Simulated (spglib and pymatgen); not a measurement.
Mn₂FeCoP₂ in Pmc2₁

Space group Pmc2₁ (No. 26); a = 3.5038 Å, b = 6.6662 Å, c = 5.8035 Å, α = β = γ = 90.00°

```json
[
 {"atom": "Mn", "site": "2b", "symmetry": "m..", "x": "0.5000", "y": "0.5792", "z": "0.0279"},
 {"atom": "Mn", "site": "2a", "symmetry": "m..", "x": "0.0000", "y": "0.0795", "z": "0.4710"},
 {"atom": "Fe", "site": "2a", "symmetry": "m..", "x": "0.0000", "y": "0.6880", "z": "0.3547"},
 {"atom": "Co", "site": "2b", "symmetry": "m..", "x": "0.5000", "y": "0.1838", "z": "0.1476"},
 {"atom": "P", "site": "2b", "symmetry": "m..", "x": "0.5000", "y": "0.1273", "z": "0.7673"},
 {"atom": "P", "site": "2a", "symmetry": "m..", "x": "0.0000", "y": "0.3765", "z": "0.2315"}
]
```

In the conventional cell, repeated periodically, the Co atom at (0.5000, 0.1838, 0.1476) of the first cell is replaced by Sc; no atom relaxes.

Problem. Give the symmetry of the changed crystal and its independent sites.

Solution. Monoclinic, point group m (order 2, from 4), Pearson symbol mP12. Sites in one of the equivalent settings:

Space group Pm (No. 6); a = 5.803 Å, b = 3.504 Å, c = 6.666 Å, α = β = γ = 90.00°

```json
[
 {"atom": "Mn", "site": "1b", "symmetry": "m", "x": "0.4721", "y": "0.5000", "z": "0.5792"},
 {"atom": "Mn", "site": "1b", "symmetry": "m", "x": "0.9721", "y": "0.5000", "z": "0.4208"},
 {"atom": "Mn", "site": "1a", "symmetry": "m", "x": "0.5290", "y": "0.0000", "z": "0.9205"},
 {"atom": "Mn", "site": "1a", "symmetry": "m", "x": "0.0290", "y": "0.0000", "z": "0.0795"},
 {"atom": "Fe", "site": "1a", "symmetry": "m", "x": "0.6453", "y": "0.0000", "z": "0.3120"},
 {"atom": "Fe", "site": "1a", "symmetry": "m", "x": "0.1453", "y": "0.0000", "z": "0.6880"},
 {"atom": "Co", "site": "1b", "symmetry": "m", "x": "0.3524", "y": "0.5000", "z": "0.1838"},
 {"atom": "Sc", "site": "1b", "symmetry": "m", "x": "0.8524", "y": "0.5000", "z": "0.8162"},
 {"atom": "P", "site": "1b", "symmetry": "m", "x": "0.7327", "y": "0.5000", "z": "0.1273"},
 {"atom": "P", "site": "1b", "symmetry": "m", "x": "0.2327", "y": "0.5000", "z": "0.8727"},
 {"atom": "P", "site": "1a", "symmetry": "m", "x": "0.2685", "y": "0.0000", "z": "0.3765"},
 {"atom": "P", "site": "1a", "symmetry": "m", "x": "0.7685", "y": "0.0000", "z": "0.6235"}
]
```

Coordinates from mp-1221920 of the Materials Project (computed, not measured). By spglib and pymatgen, symprec 0.01 Å.
